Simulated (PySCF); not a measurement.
Gas-phase reaction: C3H8O (1-propanol) ⇌ CO + 2 CH4

Computed with PySCF and rigid-rotor harmonic-oscillator thermochemistry at 1 bar. 'Table' is the NASA 1993 thermochemical table (part measured, part estimated). † marks an energy on the PBE0/def2-TZVP geometry and frequencies; other levels use their own. 6-31G* has spherical d functions here. All species are closed-shell singlets. B3LYP is the form with VWN-RPA correlation. The table's entry may be an old estimate for C3H8O (1-propanol) (not checked at source).

```json
[
 {"level": "table", "ΔH°(298 K), kJ": "-4.5"},
 {"level": "B3LYP/6-31G*", "ΔH°(298 K), kJ": "-16.8"},
 {"level": "HF/6-31G*", "ΔH°(298 K), kJ": "?"},
 {"level": "PBE/def2-SVP", "ΔH°(298 K), kJ": "36.2"},
 {"level": "PBE0/def2-QZVP†", "ΔH°(298 K), kJ": "?"},
 {"level": "PBE0/def2-SVP†", "ΔH°(298 K), kJ": "46.5"},
 {"level": "LDA/def2-TZVP†", "ΔH°(298 K), kJ": "?"},
 {"level": "ωB97M-V/def2-TZVP†", "ΔH°(298 K), kJ": "?"},
 {"level": "ωB97X-V/def2-TZVP†", "ΔH°(298 K), kJ": "8.6"}
]
```

Problem. Complete the blanks.

Solution. 
- HF/6-31G*, ΔH°(298 K), kJ: -75.3
- PBE0/def2-QZVP†, ΔH°(298 K), kJ: 29.7
- LDA/def2-TZVP†, ΔH°(298 K), kJ: 115.0
- ωB97M-V/def2-TZVP†, ΔH°(298 K), kJ: -5.8
